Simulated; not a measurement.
## Mg on Rh(111): change of the work function: the clean slab

Plane-wave DFT, PBE, built-in PAW.

input.yaml reads:

```yaml
crystal:
  lattice:
    - [2.6870057685, 0.0, 0.0]
    - [1.3435028843, 2.3270152556, 0.0]
    - [0.0, 0.0, 24.5817930688]
  atoms:
    - { symbol: Rh, position: [0.0, 0.0, 0.3661246344] }
    - { symbol: Rh, position: [0.3333333333, 0.3333333333, 0.4553748781] }
    - { symbol: Rh, position: [0.6666666667, 0.6666666667, 0.5446251219] }
    - { symbol: Rh, position: [0.0, 0.0, 0.6338753656] }
kpoints:
  mp_grid: { grid: [12, 12, 1] }
hamiltonian:
  xc: pbe
scf:
  occupations: { method: fermi_dirac, width: 0.1 }
  convergence: { dr2_threshold: 1.0e-08 }
efield:
  axis: 3
  dipole_correction: true
  ramp_position: 0.97
  ramp_width: 0.06
relax:
  f_tol: 0.02
  max_steps: 60
  constraints: [{ sites: [0, 1] }]
output:
  write_potential: true
  write_density: true
  volumetric_format: npy
```

Launch:

```sh
dft run input.yaml --threads 4 --pin off --max-ram 16384MiB --backend cpu --events-out ev --progress --plain --runs-dir out
```

Before running it: what should come out for the work function, upper face; and electron's electrostatic potential energy less the Fermi level against z?

In the vacuum the potential turns flat, and its height over the Fermi level, 5.17 eV, is the work function of the face beside that plateau.

Forces are held to the 6 operations that the run works with; a distortion that breaks them can't arise in this run.

Step by step:

| step | energy less that of the first step (eV) | largest force component (eV/Å) |
| --- | --- | --- |
| 1 | 0.0000 | 0.0350 |
| 2 | -0.0001 | 0.0224 |
| 3 | -0.0001 | 0.0004 |

This step gave:

```
work function, upper face : 5.167 eV
dipole along the normal   : 6.10e-5 e·Å
```

Running mean over 2.194 Å of the planar mean; the ramp of the sawtooth is left out. The electron's electrostatic potential energy less the Fermi level by z:

z (Å), electron's electrostatic potential energy less the Fermi level (eV) and a bar from the least value:
```
      3.5        5.2 ##############################
      4.0        5.2 ##############################
      4.5        5.2 ##############################
      5.0        5.2 ##############################
      5.5        5.2 ##############################
      6.0        5.1 ##############################
      6.5        4.9 ##############################
      7.0        4.2 ############################
      7.5        1.0 #######################
      8.0       -5.6 #############
      8.5      -11.0 ####
      9.0      -12.7 #
      9.5      -13.0 #
     10.0      -13.1 
     10.5      -13.1 
     11.0      -13.2 
     11.5      -13.3 
     12.0      -13.3 
     12.5      -13.3 
     13.0      -13.3 
     13.5      -13.2 
     14.0      -13.2 
     14.5      -13.1 
     15.0      -13.0 
     15.5      -12.8 #
     16.0      -11.5 ###
     16.5       -6.6 ###########
     17.0        0.1 ######################
     17.5        3.9 ############################
     18.0        4.8 #############################
     18.5        5.1 ##############################
     19.0        5.1 ##############################
     19.5        5.2 ##############################
     20.0        5.2 ##############################
     20.5        5.2 ##############################
     21.0        5.2 ##############################
     21.5        5.2 ##############################
```

Wall times in the study that this comes from, which may hold more runs than are used here (PBE, cutoff 420 eV), all on 4 threads of Arm Neoverse V1, shared host:

| run | formula | atoms | k-mesh | wall time |
| --- | --- | --- | --- | --- |
| relaxation of atoms | Rh | 4 | 12×12×1 | 11 s |
| relaxation of atoms | MgRh36 | 37 | 4×4×1 | 11 min |
| relaxation of atoms and DOS | MgRh16 | 17 | 6×6×1 | 2.5 min |
| relaxation of atoms and DOS | MgRh8 | 18 | 6×6×1 | 4.9 min |
| relaxation of atoms | MgRh4 | 5 | 12×12×1 | 16 s |

[Logs are printed without paths, hosts, clocks, repeated set-up lines and the standing remarks that a program may print on its own settings, such as how far it seeks lower states.]

[Hosts, paths, dates, database ids (printed as entryN), source tags and the programs' standing remarks are cut or masked in the printed files.]

[Maps of the electrostatic potential energy from the program leave out the sawtooth potential of an applied field or a dipole correction, so their vacuum need not be flat; planar profiles and work functions include it.]
